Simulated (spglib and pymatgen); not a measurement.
**Ca₂VN₃ in C2/c**

Space group C2/c (No. 15); a = 5.5923 Å, b = 10.4146 Å, c = 11.6140 Å, α = γ = 90.00°, β = 92.22°

```csv
atom,site,symmetry,x,y,z
Ca,8f,1,0.2715,0.1125,0.5769
Ca,8f,1,0.2601,0.2030,0.1477
V,8f,1,0.2666,0.4998,0.1624
N,4e,2,0.0000,0.0889,0.7500
N,4e,2,0.0000,0.4944,0.2500
N,8f,1,0.1766,0.1630,0.3709
N,8f,1,0.2160,0.4074,0.0379
```

Question: Expand the sites to the full conventional cell.

Answer: 48 atoms, in fractional coordinates:

```tsv
atom	x	y	z
Ca	0.2285	0.3875	0.4231
Ca	0.2285	0.6125	0.9231
Ca	0.2715	0.1125	0.5769
Ca	0.2715	0.8875	0.0769
Ca	0.7285	0.1125	0.9231
Ca	0.7285	0.8875	0.4231
Ca	0.7715	0.3875	0.0769
Ca	0.7715	0.6125	0.5769
Ca	0.2399	0.2970	0.8523
Ca	0.2399	0.7030	0.3523
Ca	0.2601	0.2030	0.1477
Ca	0.2601	0.7970	0.6477
Ca	0.7399	0.2030	0.3523
Ca	0.7399	0.7970	0.8523
Ca	0.7601	0.2970	0.6477
Ca	0.7601	0.7030	0.1477
V	0.2334	0.0002	0.8376
V	0.2334	0.9998	0.3376
V	0.2666	0.4998	0.1624
V	0.2666	0.5002	0.6624
V	0.7334	0.4998	0.3376
V	0.7334	0.5002	0.8376
V	0.7666	0.0002	0.6624
V	0.7666	0.9998	0.1624
N	0.0000	0.0889	0.7500
N	0.0000	0.9111	0.2500
N	0.5000	0.4111	0.2500
N	0.5000	0.5889	0.7500
N	0.0000	0.4944	0.2500
N	0.0000	0.5056	0.7500
N	0.5000	0.0056	0.7500
N	0.5000	0.9944	0.2500
N	0.1766	0.1630	0.3709
N	0.1766	0.8370	0.8709
N	0.3234	0.3370	0.6291
N	0.3234	0.6630	0.1291
N	0.6766	0.3370	0.8709
N	0.6766	0.6630	0.3709
N	0.8234	0.1630	0.1291
N	0.8234	0.8370	0.6291
N	0.2160	0.4074	0.0379
N	0.2160	0.5926	0.5379
N	0.2840	0.0926	0.9621
N	0.2840	0.9074	0.4621
N	0.7160	0.0926	0.5379
N	0.7160	0.9074	0.0379
N	0.7840	0.4074	0.4621
N	0.7840	0.5926	0.9621
```

Structure: Materials Project mp-17892, relaxed with DFT. Analysis: spglib and pymatgen, 0.01 Å.
